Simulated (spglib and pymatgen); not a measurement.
Simulated powder pattern, Cu Kα, λ = 1.54184 Å (kinematic, ideal powder, no thermal factors, no anomalous dispersion; the 14 strongest lines at most, above 1 %, up to 2θ = 90°):

```
2θ (°)  I/Imax (%)
------  ----------
20.23           29
23.75          100
24.75           23
25.45           31
25.67           31
28.35           28
28.76           20
29.41           39
30.01           21
30.82           26
30.83           20
32.73           21
36.46           30
44.16           16
```

Question: Pick the candidate that matches the pattern.
(A) V(CrS2)2, C2/m (No. 12), a = 12.6035 Å, b = 3.4424 Å, c = 6.0935 Å, α = γ = 90.00°, β = 118.62°
(B) Ti2VS4, C2/m (No. 12), a = 12.9457 Å, b = 3.4473 Å, c = 6.0651 Å, α = γ = 90.00°, β = 116.74°
(C) K3VS4, Pnma (No. 62), a = 9.1511 Å, b = 10.5830 Å, c = 9.2084 Å, α = β = γ = 90.00°
(D) Cs3VS4, Pnma (No. 62), a = 9.8163 Å, b = 11.5997 Å, c = 9.8132 Å, α = β = γ = 90.00°

Answer: D, Cs3VS4, Pnma (No. 62), a = 9.8163 Å, b = 11.5997 Å, c = 9.8132 Å, α = β = γ = 90.00°

Other candidates: V(CrS2)2, DFT-relaxed, Materials Project mp-1025224; Ti2VS4, DFT-relaxed, Materials Project mp-1025368; K3VS4, DFT-relaxed, Materials Project mp-3529.

The structure is the DFT-relaxed one (GGA, GGA+U or r2SCAN) of Materials Project entry mp-1200171. By spglib and pymatgen, symprec 0.01 Å.
